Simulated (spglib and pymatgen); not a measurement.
# ScSiPd structure problem

```
CELL_PARAMETERS angstrom
      6.58713     0.00000     0.00000
      0.00000     4.06862     0.00000
      0.00000     0.00000     7.42381
ATOMIC_POSITIONS crystal
  Sc 0.00921 0.25000 0.69354
  Sc 0.99079 0.75000 0.30646
  Sc 0.49079 0.75000 0.19354
  Sc 0.50921 0.25000 0.80646
  Si 0.28259 0.25000 0.39228
  Si 0.71741 0.75000 0.60772
  Si 0.21741 0.75000 0.89228
  Si 0.78259 0.25000 0.10772
  Pd 0.17067 0.25000 0.07240
  Pd 0.82933 0.75000 0.92760
  Pd 0.32933 0.75000 0.57240
  Pd 0.67067 0.25000 0.42760
```

Q: Give the reciprocal lattice vectors (with 2π) and the volume of the Brillouin zone.

A: rows in 1/Å:
```
0.9539  0.0000  0.0000
0.0000  1.5443  0.0000
0.0000  0.0000  0.8464
```

Zone volume 1.247 Å⁻³.

Q: Reduce the Γ-centred 4×6×3 Monkhorst–Pack mesh by symmetry and time reversal: how many points are left?

A: 24 of 72.

The structure is the DFT-relaxed one (GGA, GGA+U or r2SCAN) of Materials Project entry mp-1102080. By spglib and pymatgen, symprec 0.01 Å.
